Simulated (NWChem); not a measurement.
Species: C₂H₄BF₂N; SMILES of its parts CC#N.FBF

```xyz
10

B      0.0006     1.3405     0.4166
H     -0.0005     1.3531     1.6378
F      1.1491     1.7385    -0.1939
F     -1.1398     1.7567    -0.1963
C      0.0016    -2.9614    -0.1119
C     -0.0062    -1.5202     0.0159
N     -0.0101    -0.3753     0.1149
H     -0.8925    -3.2908    -0.6602
H      0.0057    -3.4245     0.8853
H      0.8989    -3.2792    -0.6619
```
Atoms are numbered in this order, from 1.

Results from NWChem. Coordinates come from a PBE0/def2-SVP optimisation. Level B3LYP/def2-SVP: single points from the atomic guess with DIIS by default; each run changes one setting, and all converged runs end within 0.3 mHa of each other. cgmin counts macro-iterations, each dearer than a DIIS step.

Task: Which setting needs the most SCF iterations, or fails (quadratically convergent solver (cgmin); DIIS on 20 Fock matrices; level shift of 0.5 Ha throughout; defaults; no DIIS, 40 % damping)?

Result: no DIIS, 40 % damping, which doesn't converge.
```
setting                                        SCF iterations
---------------------------------------  --------------------
defaults                                                    8
level shift of 0.5 Ha throughout                           12
quadratically convergent solver (cgmin)                     5
DIIS on 20 Fock matrices                                    8
no DIIS, 40 % damping                    not converged in 200
```
